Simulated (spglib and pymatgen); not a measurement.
## KSc(MoO₄)₂: one structure

Space group P-3m1 (No. 164); a = 5.885 Å, b = 5.885 Å, c = 7.405 Å, α = 90.00°, β = 90.00°, γ = 120.00°

```tsv
atom	site	symmetry	x	y	z
K	1b	-3m.	0.0000	0.0000	0.5000
Sc	1a	-3m.	0.0000	0.0000	0.0000
Mo	2d	3m.	0.3333	0.6667	0.2482
O	6i	.m.	0.1645	0.3290	0.1719
O	2d	3m.	0.3333	0.6667	0.4844
```

Problem. List the strongest reflections for neutron radiation (λ = 1.5401 Å).

Solution. Simulated powder pattern, neutron, λ = 1.5401 Å (kinematic, ideal powder, no thermal factors, coherent scattering alone; the 30 strongest lines at most, above 1 %, up to 2θ = 90°):

| 2θ (°) | d (Å) | I/Imax (%) | hkl |
|---|---|---|---|
| 11.94 | 7.405 | 13 | (0001) |
| 17.38 | 5.097 | 9.4 | (1 0 -1 0) |
| 21.14 | 4.198 | 100 | (0 1 -1 1)+(1 0 -1 1) |
| 29.79 | 2.995 | 15 | (0 1 -1 2)+(1 0 -1 2) |
| 30.34 | 2.942 | 29 | (1 1 -2 0) |
| 36.36 | 2.468 | 11 | (0003) |
| 37.27 | 2.410 | 11 | (0 2 -2 1)+(2 0 -2 1) |
| 39.06 | 2.304 | 17 | (1 1 -2 2) |
| 43.04 | 2.099 | 50 | (0 2 -2 2) |
| 48.79 | 1.864 | 43 | (1 2 -3 1)+(2 1 -3 1) |
| 51.49 | 1.773 | 27 | (0 2 -2 3)+(2 0 -2 3) |
| 53.57 | 1.709 | 13 | (1 2 -3 2)+(2 1 -3 2) |
| 53.91 | 1.699 | 10 | (3 0 -3 0) |
| 58.87 | 1.567 | 42 | (1 1 -2 4) |
| 59.83 | 1.544 | 8.6 | (0 3 -3 2)+(3 0 -3 2) |
| 60.94 | 1.519 | 7.6 | (2 1 -3 3) |
| 61.88 | 1.498 | 13 | (2 0 -2 4)+(0 2 -2 4) |
| 63.12 | 1.471 | 54 | (2 2 -4 0) |
| 67.37 | 1.388 | 26 | (3 1 -4 1)+(1 3 -4 1) |
| 71.34 | 1.321 | 7.1 | (3 1 -4 2)+(1 3 -4 2) |
| 73.94 | 1.280 | 24 | (2 0 -2 5)+(0 2 -2 5) |
| 75.08 | 1.264 | 21 | (2 2 -4 3) |
| 75.94 | 1.252 | 29 | (3 0 -3 4)+(0 3 -3 4) |
| 79.46 | 1.205 | 20 | (4 0 -4 2) |
| 79.88 | 1.199 | 8.2 | (1 0 -1 6)+(0 1 -1 6) |
| 81.97 | 1.174 | 9.0 | (1 2 -3 5)+(2 1 -3 5) |
| 83.63 | 1.155 | 20 | (2 3 -5 1)+(3 2 -5 1) |
| 83.91 | 1.152 | 9.6 | (2 2 -4 4) |
| 85.71 | 1.132 | 13 | (4 0 -4 3)+(0 4 -4 3) |
| 87.64 | 1.112 | 11 | (4 1 -5 0) |

Coordinates from mp-18837 of the Materials Project (computed, not measured). (spglib and pymatgen; tolerance 0.01 Å.)
